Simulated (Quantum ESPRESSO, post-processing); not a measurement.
# KSrBr3 (cubic perovskite type): gap and tunnelling decay against the lattice constant, part 4 of 4

How does squeezing or stretching KSrBr3 (cubic perovskite type) change its quality as a tunnel barrier?

Quantum ESPRESSO 7.5; plane-wave DFT, PBE, GBRV ultrasoft pseudopotentials.

So far. Step 6 (Self-consistent run, a = 5.961 Å): The run needed 9 iterations to bring the estimated error under 1e-09 Ry.

The structure was built from a prototype and need not be the compound's stable phase.

## (10) Ground state, a = 6.318 Å

a4.scf.in reads:

```
&control
  prefix = 'a4.scf'
  outdir = './out'
  pseudo_dir = './pseudo'
  calculation = 'scf'
  tprnfor = .true.
/
&system
  ibrav = 0
  nat = 5
  ntyp = 3
  ecutwfc = 40
  ecutrho = 200
  occupations = 'fixed'
  nbnd = 24
/
&electrons
  conv_thr = 1e-09
  mixing_beta = 0.6
  electron_maxstep = 120
/
ATOMIC_SPECIES
  K   39.0983  k_pbe_v1.4.uspp.F.UPF
  Br  79.9040  br_pbe_v1.4.uspp.F.UPF
  Sr  87.6200  sr_pbe_v1.uspp.F.UPF
CELL_PARAMETERS angstrom
  6.31800000000000 0.00000000000000 0.00000000000000
  0.00000000000000 6.31800000000000 0.00000000000000
  0.00000000000000 0.00000000000000 6.31800000000000
ATOMIC_POSITIONS crystal
  K   0.000000000000 0.000000000000 0.000000000000
  Br  0.500000000000 0.500000000000 0.000000000000
  Sr  0.500000000000 0.500000000000 0.500000000000
  Br  0.500000000000 0.000000000000 0.500000000000
  Br  0.000000000000 0.500000000000 0.500000000000
K_POINTS automatic
  6 6 6 0 0 0
```

The run is started by

```bash
$ OMP_NUM_THREADS=1 mpirun -n 4 pw.x -nk 4 -in a4.scf.in > a4.scf.out
```

The log of the run:

```text
[banner, memory and clock lines left out]
Program PWSCF v.7.5 starts
[...]
Message from routine setup:
[...]
number of electrons       =        40.00
     number of Kohn-Sham states=           24
     kinetic-energy cutoff     =      40.0000  Ry
     charge density cutoff     =     200.0000  Ry
[...]
number of k points=    20
[...]
Dense  grid:    81217 G-vectors     FFT dimensions: (  54,  54,  54)
[...]
negative rho (up, down):  6.448E-02 0.000E+00
     Starting wfcs are   33 randomized atomic wfcs
[...]
negative rho (up, down):  6.403E-02 0.000E+00
[...]
estimated scf accuracy    <       0.19767395 Ry
[...]
negative rho (up, down):  6.497E-02 0.000E+00
[...]
estimated scf accuracy    <       0.02018312 Ry
[...]
negative rho (up, down):  6.572E-02 0.000E+00
[...]
estimated scf accuracy    <       0.00162892 Ry
[...]
negative rho (up, down):  6.579E-02 0.000E+00
[...]
estimated scf accuracy    <       0.00006822 Ry
[...]
negative rho (up, down):  6.574E-02 0.000E+00
[...]
estimated scf accuracy    <       0.00000155 Ry
[...]
negative rho (up, down):  6.571E-02 0.000E+00
[...]
estimated scf accuracy    <       0.00000008 Ry
[...]
negative rho (up, down):  6.571E-02 0.000E+00
[...]
estimated scf accuracy    <       0.00000001 Ry
[...]
negative rho (up, down):  6.571E-02 0.000E+00
[...]
estimated scf accuracy    <          1.4E-09 Ry
[...]
negative rho (up, down):  6.571E-02 0.000E+00
[...]
highest occupied, lowest unoccupied level (ev):    -0.1190    3.3680
!    total energy              =    -268.35878571 Ry
     estimated scf accuracy    <          2.4E-10 Ry
[...]
one-electron contribution =     -90.83641418 Ry
     hartree contribution      =      54.38440265 Ry
     xc contribution           =    -105.70763430 Ry
     ewald contribution        =    -126.19913988 Ry
     convergence has been achieved in   9 iterations
     negative rho (up, down):  6.571E-02 0.000E+00
[...]
Total force =     0.000000     Total SCF correction =     0.000000
[...]
```

The job ended after 11 s (4 MPI ranks of AMD EPYC 9R45, shared host; peak memory 0.53 GiB; 42 s of CPU time).

Numbers from this step:

* free energy: -3651.2073 eV
* valence top, on the run's zero: -0.1190 eV
* conduction bottom, on the run's zero: 3.368 eV
* gap by band count: 3.487 eV

## (11) Complex bands with pwcond.x, a = 6.318 Å

a4.cbs.in reads:

```
&inputcond
  outdir = './out'
  prefixl = 'a4.scf'
  band_file = 'a4.cbs'
  ikind = 0
  ewind = 4.0
  epsproj = 1e-05
  nz1 = 7
  energy0 = 5.98
  denergy = -0.23
/
3
  0.00000000 0.00000000 1.00000000
  0.50000000 0.00000000 1.00000000
  0.50000000 0.50000000 1.00000000
31
```

The run is started by

```bash
$ OMP_NUM_THREADS=1 mpirun -n 4 pwcond.x -in a4.cbs.in > a4.cbs.out
```

The log of the run:

```text
[banner, memory and clock lines left out]
Program PWCOND v.7.5 starts
[citation notice left out]

[...]
./out/a4.scf.save/

[...]
negative rho (up, down):  6.571E-02 0.000E+00
     Reading collected, re-writing distributed wavefunctions

===== INPUT FILE containing the left lead =====

     GEOMETRY:

     lattice parameter (alat)  =      11.9393  a.u.
     the volume                =    1701.9056 (a.u.)^3
     the cross section         =     142.5466 (a.u.)^2
     l of the unit cell        =       1.0000 (alat)
[...]
-0.1117591   0.0000000  -0.6900000
  -0.1117591   0.0000000  -0.6900000
 Left moving states:
   k1(2pi/a)   k2(2pi/a)   E-Ef (eV)
   0.1117591   0.0000000  -0.6900000
   0.1117591   0.0000000  -0.6900000

---  E-Ef =   -0.9200000  k =    0.5000000   0.5000000
---  ie =         31  ik =          3
 Nchannels of the left tip =            3
 Right moving states:
   k1(2pi/a)   k2(2pi/a)   E-Ef (eV)
  -0.1468707   0.0000000  -0.9200000
  -0.2982953   0.0000000  -0.9200000
  -0.2982953   0.0000000  -0.9200000
 Left moving states:
   k1(2pi/a)   k2(2pi/a)   E-Ef (eV)
   0.1468706   0.0000000  -0.9200000
   0.2982953   0.0000000  -0.9200000
   0.2982953   0.0000000  -0.9200000

[...]
```

Run time: 5.8 min. Hardware: 4 MPI ranks; peak memory 0.63 GiB.

This step gave:

| Item | Value |
| --- | --- |
| peak of the smallest κ at the zone centre | 0.302 Å⁻¹ |
| peak of the smallest κ at (1/2, 0) | 0.347 Å⁻¹ |
| peak of the smallest κ at (1/2, 1/2) | 0.38 Å⁻¹ |

K across = (0, 0) in the cell's reciprocal vectors; values within 0.0025 1/Å of each other count once, columns are sorted by size at each energy, a dash where no further value was kept. The Im kz of the slowest decaying states by energy, zero at the highest filled level of the SCF mesh:

```csv
energy (eV),decay 1 (Å⁻¹),decay 2 (Å⁻¹),decay 3 (Å⁻¹)
-0.92,0.174,0.264,0.301
-0.69,0.06,0.206,0.38
-0.46,0.3,0.446,0.993
-0.23,0.054,0.12,0.315
0.00,0.178,0.323,0.467
0.23,0.226,0.398,0.524
0.46,0.255,0.444,0.531
0.69,0.275,0.474,0.534
0.92,0.288,0.495,0.532
1.15,0.296,0.508,0.527
1.38,0.301,0.515,0.519
1.61,0.302,0.509,0.519
1.84,0.3,0.496,0.519
2.07,0.294,0.48,0.516
2.30,0.285,0.463,0.51
2.76,0.248,0.425,0.491
2.99,0.216,0.406,0.477
3.22,0.166,0.386,0.461
3.45,0.064,0.368,0.443
3.68,0.35,0.421,0.537
3.91,0.332,0.396,0.519
4.14,0.315,0.367,0.499
4.37,0.296,0.332,0.477
4.60,0.276,0.29,0.451
4.83,0.235,0.254,0.423
5.06,0.153,0.229,0.328
5.29,0.199,0.353,0.487
5.52,0.161,0.281,0.307
5.75,0.093,0.245,0.354
5.98,0.095,0.145,0.327
```

## (12) The series side by side

Energy, gap and decay by lattice constant:

```csv
a (Å),energy over the lowest (eV a cell),gap on the mesh (eV),slowest κ at mid-gap (1/Å),at k across,peak of κ at the zone centre (1/Å)
5.603,0.514,3.97,0.281,the zone centre,0.282
5.782,0.127,3.86,0.288,the zone centre,0.289
5.961,0.000,3.74,0.294,the zone centre,0.294
6.140,0.063,3.61,0.298,the zone centre,0.298
6.318,0.261,3.49,0.301,the zone centre,0.302
```

## (13) Worked from the printed numbers

Through 10 Å of barrier T ∝ exp(−2κd) is exp(−20 × 0.281) = 0.0036 at a = 5.603 Å and exp(−20 × 0.301) = 0.0024 at 6.318 Å, interfaces aside.

## (14) What came out

```yaml
lattice_constant_of_least_energy: 5.983 Å
at_a_5p603_a_gap_slowest_decay_at_mid_gap: 3.97 eV, 0.281 1/Å
at_a_5p782_a_gap_slowest_decay_at_mid_gap: 3.86 eV, 0.288 1/Å
at_a_5p961_a_gap_slowest_decay_at_mid_gap: 3.74 eV, 0.294 1/Å
at_a_6p140_a_gap_slowest_decay_at_mid_gap: 3.61 eV, 0.298 1/Å
at_a_6p318_a_gap_slowest_decay_at_mid_gap: 3.49 eV, 0.301 1/Å
```

At a = 5.961 Å, the point nearest the energy minimum, the gap is 3.74 eV and the slowest state decays with κ = 0.294 1/Å at mid-gap (PBE, GBRV ultrasoft). A third-order Birch-Murnaghan fit puts the least energy at a = 5.983 Å. As the lattice grows from 5.60 to 6.32 Å the gap falls (3.97 to 3.49 eV) and the slowest decay at mid-gap rises (0.281 to 0.301 1/Å). Of the three points across the current, the slowest decay belongs to the zone centre throughout. In a two-band model κ at mid-gap is 0.5123 √(m* E_g/4) with m* in electron masses; the values here ask for m* of 0.30 to 0.40, while κ/E_g runs from 0.071 to 0.086 1/(Å eV). κ at mid-gap is interpolated between grid points. Where the gap is indirect this mass is a fitting number, not a band mass. The cubic structure is imposed; its stability was not tested, and many such compounds tilt or take other structures. Only three points across the current were solved, and the gap is that of the SCF mesh. A semilocal gap is too small, and so are decay constants deep inside it. Spin-orbit coupling is left out; depending on the atoms that carry the levels of interest, it can split and shift them by tens to hundreds of meV.

[Logs are printed without paths, hosts, clocks, repeated set-up lines and the standing remarks that a program may print on its own settings, such as how far it seeks lower states.]

[Hosts, paths, dates, database ids (printed as entryN), source tags and the programs' standing remarks are cut or masked in the printed files.]

[Maps of the electrostatic potential energy from the unnamed code leave out the sawtooth potential of an applied field or a dipole correction, so their vacuum need not be flat; planar profiles and work functions include it.]
